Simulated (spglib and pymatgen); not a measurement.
Space group Pnma (No. 62); a = 11.841 Å, b = 3.929 Å, c = 14.143 Å, α = 90.00°, β = 90.00°, γ = 90.00°

```json
[
 {"atom": "Eu", "site": "4c", "symmetry": ".m.", "x": "0.2429", "y": "0.7500", "z": "0.3380"},
 {"atom": "Er", "site": "4c", "symmetry": ".m.", "x": "0.4189", "y": "0.2500", "z": "0.1004"},
 {"atom": "Er", "site": "4c", "symmetry": ".m.", "x": "0.0676", "y": "0.7500", "z": "0.1106"},
 {"atom": "S", "site": "4c", "symmetry": ".m.", "x": "0.1309", "y": "0.2500", "z": "0.4722"},
 {"atom": "S", "site": "4c", "symmetry": ".m.", "x": "0.0228", "y": "0.2500", "z": "0.7157"},
 {"atom": "S", "site": "4c", "symmetry": ".m.", "x": "0.4133", "y": "0.2500", "z": "0.4213"},
 {"atom": "S", "site": "4c", "symmetry": ".m.", "x": "0.2077", "y": "0.2500", "z": "0.1757"}
]
```

Expand the sites to the full conventional cell.

28 atoms, in fractional coordinates:

```json
[
 {"atom": "Eu", "x": "0.2429", "y": "0.7500", "z": "0.3380"},
 {"atom": "Eu", "x": "0.2571", "y": "0.2500", "z": "0.8380"},
 {"atom": "Eu", "x": "0.7429", "y": "0.7500", "z": "0.1620"},
 {"atom": "Eu", "x": "0.7571", "y": "0.2500", "z": "0.6620"},
 {"atom": "Er", "x": "0.0811", "y": "0.7500", "z": "0.6004"},
 {"atom": "Er", "x": "0.4189", "y": "0.2500", "z": "0.1004"},
 {"atom": "Er", "x": "0.5811", "y": "0.7500", "z": "0.8996"},
 {"atom": "Er", "x": "0.9189", "y": "0.2500", "z": "0.3996"},
 {"atom": "Er", "x": "0.0676", "y": "0.7500", "z": "0.1106"},
 {"atom": "Er", "x": "0.4324", "y": "0.2500", "z": "0.6106"},
 {"atom": "Er", "x": "0.5676", "y": "0.7500", "z": "0.3894"},
 {"atom": "Er", "x": "0.9324", "y": "0.2500", "z": "0.8894"},
 {"atom": "S", "x": "0.1309", "y": "0.2500", "z": "0.4722"},
 {"atom": "S", "x": "0.3691", "y": "0.7500", "z": "0.9722"},
 {"atom": "S", "x": "0.6309", "y": "0.2500", "z": "0.0278"},
 {"atom": "S", "x": "0.8691", "y": "0.7500", "z": "0.5278"},
 {"atom": "S", "x": "0.0228", "y": "0.2500", "z": "0.7157"},
 {"atom": "S", "x": "0.4772", "y": "0.7500", "z": "0.2157"},
 {"atom": "S", "x": "0.5228", "y": "0.2500", "z": "0.7843"},
 {"atom": "S", "x": "0.9772", "y": "0.7500", "z": "0.2843"},
 {"atom": "S", "x": "0.0867", "y": "0.7500", "z": "0.9213"},
 {"atom": "S", "x": "0.4133", "y": "0.2500", "z": "0.4213"},
 {"atom": "S", "x": "0.5867", "y": "0.7500", "z": "0.5787"},
 {"atom": "S", "x": "0.9133", "y": "0.2500", "z": "0.0787"},
 {"atom": "S", "x": "0.2077", "y": "0.2500", "z": "0.1757"},
 {"atom": "S", "x": "0.2923", "y": "0.7500", "z": "0.6757"},
 {"atom": "S", "x": "0.7077", "y": "0.2500", "z": "0.3243"},
 {"atom": "S", "x": "0.7923", "y": "0.7500", "z": "0.8243"}
]
```

The structure is the DFT-relaxed one (GGA, GGA+U or r2SCAN) of Materials Project entry mp-541052. (spglib and pymatgen; tolerance 0.01 Å.)
